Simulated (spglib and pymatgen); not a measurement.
```
CELL_PARAMETERS angstrom
      4.17960     0.00000     0.00000
     -2.08980     3.61964     0.00000
      0.00000     0.00000    18.21339
ATOMIC_POSITIONS crystal
  Pr 0.00000 0.00000 0.38793
  Pr 0.00000 0.00000 0.61207
  Pr 0.00000 0.00000 0.00000
  Al 0.33333 0.66667 0.24304
  Al 0.66667 0.33333 0.75696
  Al 0.66667 0.33333 0.14051
  Al 0.33333 0.66667 0.85949
  Si 0.33333 0.66667 0.10439
  Si 0.66667 0.33333 0.89561
  Si 0.66667 0.33333 0.50320
  Si 0.33333 0.66667 0.49680
  Si 0.33333 0.66667 0.72030
  Si 0.66667 0.33333 0.27970
```

**Question.** Give it as an XYZ file.

**Answer.** 
```xyz
13
Lattice="4.1796 0.0000 0.0000 -2.0898 3.6196 0.0000 0.0000 0.0000 18.2134" Properties=species:S:1:pos:R:3 pbc="T T T"
Pr     0.0000     0.0000     7.0655
Pr     0.0000     0.0000    11.1479
Pr     0.0000     0.0000     0.0000
Al     0.0000     2.4131     4.4266
Al     2.0898     1.2065    13.7868
Al     2.0898     1.2065     2.5592
Al     0.0000     2.4131    15.6542
Si     0.0000     2.4131     1.9013
Si     2.0898     1.2065    16.3121
Si     2.0898     1.2065     9.1650
Si     0.0000     2.4131     9.0484
Si     0.0000     2.4131    13.1191
Si     2.0898     1.2065     5.0943
```

Structure: Materials Project mp-571302, relaxed with DFT. (spglib and pymatgen; tolerance 0.01 Å.)
